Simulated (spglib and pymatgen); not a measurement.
**MnBiO3: a form to analyse**

This cell was written in a non-standard basis with a shifted origin.

```
MnBiO3
1.0
  -13.75390     6.06278    -5.93545
   -9.41178    -1.96395    -2.69284
  -12.46059     2.63994    -1.67699
Bi Mn O
4 4 12
Direct
  0.05891   0.03100   0.56533
  0.48431   0.95640   0.71453
  0.21161   0.97930   0.71833
  0.79001   0.05770   0.56153
  0.63561   0.50980   0.63553
  0.13121   0.50540   0.64433
  0.91151   0.53330   0.58593
  0.35751   0.47930   0.69393
  0.53681   0.56910   0.04033
  0.04601   0.65230   0.50253
  0.84501   0.04690   0.01773
  0.95031   0.46350   0.20453
  0.43721   0.96950   0.23953
  0.32211   0.57400   0.04913
  0.21961   0.36130   0.77993
  0.23131   0.98320   0.23073
  0.01491   0.02810   0.07533
  0.72281   0.42470   0.26213
  0.85961   0.50130   0.49993
  0.40861   0.51490   0.77733
```

Q: Find the space group, the conventional cell and the occupied Wyckoff positions.

A: Monoclinic, point group m, Pearson symbol mS40; the primitive cell holds 20 atoms. Sites, in one of the equivalent choices of origin:

Space group Cc (No. 9); a = 9.6849 Å, b = 5.6829 Å, c = 9.9845 Å, α = 90.00°, β = 110.48°, γ = 90.00°

```
atom  site  symmetry       x       y       z
----  ----  --------  ------  ------  ------
Mn      4a         1  0.0043  0.2230  0.2431
Mn      4a         1  0.2554  0.2478  0.9933
Bi      4a         1  0.1380  0.2108  0.6216
Bi      4a         1  0.3672  0.2873  0.3676
O       4a         1  0.0992  0.1800  0.0732
O       4a         1  0.4115  0.6813  0.4132
O       4a         1  0.1518  0.4502  0.3586
O       4a         1  0.3549  0.0611  0.6220
O       4a         1  0.3621  0.4546  0.1576
O       4a         1  0.1562  0.0323  0.8307
```

Coordinates from mp-1106239 of the Materials Project (computed, not measured). Analysis: spglib and pymatgen, 0.01 Å.
